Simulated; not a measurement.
**AgS (built on the sites of a database entry of CuO): from the cell to its phonons**

The cell of AgS (built on the sites of a database entry of CuO) is at rest. What are its phonons? After the zone centre comes a 4×4×4 q mesh on a 12×12×12 k mesh.

Program: an electronic-structure code. Level of theory: DFT LDA, scalar-relativistic, plane waves, PAW. Results are calculated unless marked as measured.

This is a report of a sequence of runs, with most program output left out.

The structure was built from a prototype and need not be the compound's stable phase.

## Step 1: Starting point

Symmetry: Fm-3m, No. 225, cubic system. Conventional cell: a = 5.128 Å, b = 5.128 Å, c = 5.128 Å, α = 90.00°, β = 90.00°, γ = 90.00°. Nearest to Ag lie 6 S at 2.56 Å. Nearest to S lie 6 Ag at 2.56 Å. Farther neighbours and most contacts between anions are not listed.

## Step 2: Zone-centre response

The cell comes from relaxations at this level that are not shown. The zone centre comes first: it holds the modes that light can see, as far as symmetry allows. No field response is asked, since the mesh shows no gap.

Contents of input.yaml:

```yaml
crystal:
  lattice:
    - [0.0, 2.5638909926, 2.5638909926]
    - [2.5638909926, 0.0, 2.5638909926]
    - [2.5638909926, 2.5638909926, 0.0]
  atoms:
    - { symbol: Ag, position: [0.0, 0.0, 0.0] }
    - { symbol: S, position: [0.5, 0.5, 0.5] }
kpoints:
  mp_grid: { grid: [12, 12, 12] }
hamiltonian:
  xc: lda
scf:
  occupations: { method: methfessel_paxton, width: 0.15 }
output:
  eigenvalues: true
phonons:
  method: dfpt
```

On the command line:

```bash
dft run input.yaml --threads 8 --pin off --max-ram 14336MiB --backend cpu --events-out ev --progress --plain --runs-dir out
```

The job ended after 3.9 s (8 threads of Arm Neoverse V2, shared host; peak memory 0.54 GiB).

Numbers from this step:

| Item | Value |
| --- | --- |
| volume per atom | 16.85 Å³ |
| gap on the k-mesh | 0 eV |
| sum-rule residual before enforcement | 1.05e-5 eV/Å² |
| point group | m-3m |
| highest optical mode at the zone centre (no LO-TO term) | 248.7 cm⁻¹ |
| lowest optical zone-centre mode | 248.7 cm⁻¹ |

Patterns of degenerate modes are one choice out of their space. Modes at Γ, with each element's share of the kinetic energy:

```tsv
mode	frequency (cm⁻¹)	symmetry	Ag %	S %
1	0.0	acoustic	77	23
2	0.0	acoustic	77	23
3	0.0	acoustic	77	23
4	248.7	T1u	23	77
5	248.7	T1u	23	77
6	248.7	T1u	23	77
```

Displacements in mode 4 (248.7 cm⁻¹), the largest set to 1:
```
Ag1 -0.30  0.00  0.00
S2   1.00  0.00  0.00
```

Before it was imposed, the acoustic sum rule was missed by 1.0e-5 eV/Å². Small misses are needed for a sound result but don't prove that mesh and cutoff are converged. The lowest optical mode is real, 249 cm⁻¹.

## Step 3: Response at finite wavevector

Stability and thermal properties need the whole zone. Linear response on a 4×4×4 q mesh gives force constants as far as a supercell of that size would.

Edit input.yaml of step 2 so:

```diff
@@ -18 +18,8 @@
   method: dfpt
+  qmesh: [4, 4, 4]
+  temperatures: { t_max: 1000, t_step: 50 }
+  qpath:
+    path:
+      - [[0.0, 0.0, 0.0], [0.5, 0.0, 0.5], [0.625, 0.25, 0.625]]
+      - [[0.375, 0.375, 0.75], [0.0, 0.0, 0.0], [0.5, 0.5, 0.5], [0.5, 0.25, 0.75], [0.5, 0.0, 0.5]]
+    npoints: 10
```

It took 1.8 min on 8 threads; peak memory 2.3 GiB.

Numbers from this step:

```
sum-rule residual before enforcement                    : 1.01e-5 eV/Å²
lowest frequency on the path                            : -113.9 cm⁻¹
highest frequency on the path or at a solved wavevector : 282.8 cm⁻¹
lowest mode on the q mesh (acoustic modes at Γ apart)   : -117.7 cm⁻¹
```

Frequencies (cm⁻¹) solved at each irreducible wavevector; negative means imaginary. Frequencies by wavevector, by row:

```tsv
q in reciprocal lattice units	star	mode 1	mode 2	mode 3	mode 4	mode 5	mode 6
0 0 0	1	0	0	0	248.7	248.7	248.7
0 0 0.25	8	63.3	63.3	111	192.3	192.3	229.4
0 0 -0.5	4	-93.9	-93.9	119.9	119.9	152.1	243.2
0 0.25 0.25	6	42.2	42.2	95.9	137.2	247.2	247.2
0 0.25 -0.5	24	80.1	105.3	112.5	210.7	212.7	259.3
0 0.25 -0.25	12	-117.7	69	123.3	141.1	188.7	246
0 -0.5 -0.5	3	58.1	58.1	97	264.2	264.2	279.2
0.25 -0.5 -0.25	6	80.3	80.3	92.7	128.4	259.7	259.7
```

Interpolated from a 4×4×4 q mesh. Phonon branches along the path, in cm⁻¹:

```tsv
point	branch 1	branch 2	branch 3	branch 4	branch 5	branch 6
Γ	0	0	0	249	249	249
halfway	42	42	96	137	247	247
X	58	58	97	264	264	279
halfway	65	73	99	253	253	282
U	67	99	103	211	227	280
jump to K	67	99	103	211	227	280
halfway	-68	50	126	128	192	245
Γ	0	0	0	249	249	249
halfway	63	63	111	192	192	229
L	-94	-94	120	120	152	243
halfway	63	98	129	136	206	252
W	80	80	93	128	260	260
halfway	66	82	98	214	263	279
X	58	58	97	264	264	279
```

Tetrahedra on a 24×24×24 mesh, mean over bins of 5 cm-1. Interpolated from a 4×4×4 q mesh. Table of phonon density of states by wavenumber; read off at these points:

wavenumber (cm⁻¹), phonon density of states (1/cm⁻¹/cell) and a bar:
```
     -118     0.0000 
     -108     0.0010 #
      -98     0.0014 #
      -88     0.0027 ##
      -72     0.0032 ##
      -62     0.0029 ##
      -52     0.0025 #
      -42     0.0022 #
      -32     0.0019 #
      -22     0.0018 #
       -8     0.0018 #
        2     0.0019 #
       12     0.0022 #
       22     0.0033 ##
       32     0.0075 ####
       42     0.0135 ########
       58     0.0196 ###########
       68     0.0424 ########################
       72     0.0451 ##########################
       78     0.0334 ###################
       88     0.0244 ##############
       98     0.0357 ####################
      108     0.0376 #####################
      122     0.0349 ####################
      132     0.0201 ###########
      142     0.0361 #####################
      152     0.0174 ##########
      162     0.0103 ######
      172     0.0091 #####
      188     0.0117 #######
      198     0.0147 ########
      208     0.0144 ########
      218     0.0141 ########
      228     0.0145 ########
      238     0.0302 #################
      248     0.0526 ##############################
      252     0.0363 #####################
      262     0.0355 ####################
      272     0.0094 #####
      282     0.0026 #
```

The partial phonon density of states has structure finer than the step of the table below, so its rows give means over 20 cm⁻¹, whole bins alone (the curve runs from -125 to 301 cm⁻¹). Peaks (cm⁻¹: height): Ag 70.8: 0.0343, 108.3: 0.0277, 119.0: 0.0286, 143.1: 0.0277, 247.6: 0.00685; S -68.6: 0.00574, 70.8: 0.0124, 188.6: 0.0156, 207.4: 0.0152, 244.9: 0.0420.

Phonopy on the run's constants, 19x19x19 mesh, Gaussian sigma 3.0 cm-1. Interpolated from a 4×4×4 q mesh. Partial phonon density of states against wavenumber; means over each step; values in 1/cm⁻¹/cell:

```tsv
wavenumber (cm⁻¹)	Ag	S
-100	3.9e-5	0.00170
-80	1.2e-4	0.00307
-60	2.0e-4	0.00289
-40	3.7e-4	0.00233
-20	2.1e-4	7.9e-4
0	6.1e-5	3.5e-4
20	0.00127	0.00140
40	0.00770	0.00594
60	0.0189	0.00779
80	0.0238	0.00796
100	0.0253	0.00749
120	0.0242	0.00516
140	0.0232	0.00402
160	0.00686	0.00511
180	0.00287	0.00719
200	0.00242	0.0111
220	0.00256	0.0120
240	0.00507	0.0308
260	0.00416	0.0275
280	6.1e-4	0.00505
```

Second derivatives of the energy by pair, one row for each kind of neighbour of each atom listed. Each entry sums the pair over the periodic images of the supercell that the q mesh stands for, and in a polar crystal it holds the long-range dipole part too. Force constants by pair, by row:

```tsv
atom	neighbour	distance (Å)	third of the trace (eV/Å²)	along the pair's line (eV/Å²)
Ag1	itself	0	6.337	–
Ag1	S	2.564	-0.7677	-2.336
Ag1	Ag	3.626	-0.0493	-0.3261
Ag1	S	4.441	0.0141	0.0843
Ag1	Ag	5.128	-0.0706	-0.2836
Ag1	S	5.733	-0.045	-0.1024
Ag1	Ag	6.28	-0.0014	1.00e-4
Ag1	Ag	7.252	0.0351	0.0408
S2	itself	0	4.473	–
S2	Ag	2.564	-0.7677	-2.336
S2	S	3.626	-0.137	-0.7797
S2	Ag	4.441	0.0141	0.0843
S2	S	5.128	0.4371	1.274
S2	Ag	5.733	-0.045	-0.1024
S2	S	6.28	-0.0057	-0.0237
S2	S	7.252	0.0622	0.1393
```

Symmetry leaves 8 wavevectors to solve. The lowest mode among them, the acoustic zeros apart, lies at q = (0, 0.25, -0.25) and is imaginary, 117.7i cm⁻¹, so the energy falls along it.

## Step 4: Finite displacements in a supercell

Finite displacements in a 2×2×2 supercell give force constants from forces alone. They are exact at the wavevectors that the supercell holds, where they check the linear-response result.

Edit input.yaml of step 3 so:

```diff
@@ -17,4 +17,4 @@
 phonons:
-  method: dfpt
-  qmesh: [4, 4, 4]
+  method: fd
+  supercell: [2, 2, 2]
   temperatures: { t_max: 1000, t_step: 50 }
```

Elapsed: 23 s, on 8 threads; peak memory 1.8 GiB; 3 min of CPU time.

Numbers from this step:

| Quantity | Value |
| --- | --- |
| atoms in the supercell | 16 |
| sum-rule residual before enforcement | 3.17e-5 eV/Å² |
| lowest frequency on the path | -93.86 cm⁻¹ |
| highest frequency on the path or at a solved wavevector | 279.3 cm⁻¹ |

Interpolated from a 2×2×2 supercell, rough between the solved points. The phonon branches at the labelled points (cm⁻¹):

```tsv
point	branch 1	branch 2	branch 3	branch 4	branch 5	branch 6
Γ	0	0	0	249	249	249
halfway	-37	-37	128	209	234	234
X	58	58	97	264	264	279
halfway	59	73	92	250	260	271
U	64	76	103	209	250	251
jump to K	64	76	103	209	250	251
halfway	-61	41	124	152	220	230
Γ	0	0	0	249	249	249
halfway	-43	-43	103	189	189	248
L	-94	-94	120	120	152	243
halfway	47	48	128	146	191	252
W	66	66	124	209	248	248
halfway	57	88	88	241	255	265
X	58	58	97	264	264	279
```

Tetrahedra on a 22×22×22 mesh, mean over bins of 5 cm-1. Interpolated from a 2×2×2 supercell, rough between the solved points. Table of phonon density of states by wavenumber; read off at these points:

```tsv
wavenumber (cm⁻¹)	phonon density of states (1/cm⁻¹/cell)
-92	3.0e-4
-78	0.00326
-68	0.00587
-58	0.0155
-52	0.0155
-42	0.0149
-28	0.0114
-12	0.00664
-2	0.00521
12	0.00511
22	0.00611
38	0.0107
48	0.0163
58	0.0295
62	0.0223
78	0.0200
88	0.00978
102	0.0141
112	0.0223
122	0.0394
128	0.0386
142	0.0173
152	0.0149
168	0.0137
178	0.0143
192	0.0159
202	0.0177
218	0.0216
232	0.0270
242	0.0544
248	0.0703
258	0.0242
268	0.00542
282	0
```

At Γ the two methods differ by at most 0.0 cm⁻¹.

## Step 5: Outcome

```json
{
  "space group (within 0.01 Å)": "Fm-3m",
  "volume per atom": "16.9 Å³",
  "electronic character": "no gap on this mesh",
  "highest optical mode at the zone centre (no LO-TO term)": "249 cm⁻¹",
  "lowest optical zone-centre mode": "249 cm⁻¹",
  "lowest mode on the q mesh (acoustic modes at Γ apart)": "-118 cm⁻¹",
  "highest frequency on the path or at a solved wavevector": "283 cm⁻¹",
  "imaginary modes on the 4×4×4 q mesh": "yes"
}
```

In words: Modes are clearly imaginary (beyond 10i cm⁻¹) at 2 of the 8 irreducible wavevectors, most at q = (0, 0.25, -0.25) (117.7i cm⁻¹), so this structure is not a minimum of the energy. The optical modes at Γ form one degenerate level at 249 cm⁻¹. The highest mode in this list at Γ, 248.7 cm⁻¹, is mostly motion of S (77 % of the kinetic energy). Finite displacements and linear response differ by 0.0 cm⁻¹ in the highest zone-centre mode. With no gap, or one that is small against the smearing, the frequencies hang on the k mesh and the smearing, most of all near Kohn anomalies. The phonon runs are without spin polarisation, although the cell has an odd electron count. The starting cell was built on a prototype and not taken from a measurement, so the phase need not exist. These are harmonic frequencies at zero temperature: anharmonic shifts, linewidths and thermal expansion are left out.

[Logs are printed without paths, hosts, clocks, repeated set-up lines and the standing remarks that a program may print on its own settings, such as how far it seeks lower states.]

[Hosts, paths, dates, database ids (printed as entryN), source tags and the programs' standing remarks are cut or masked in the printed files.]
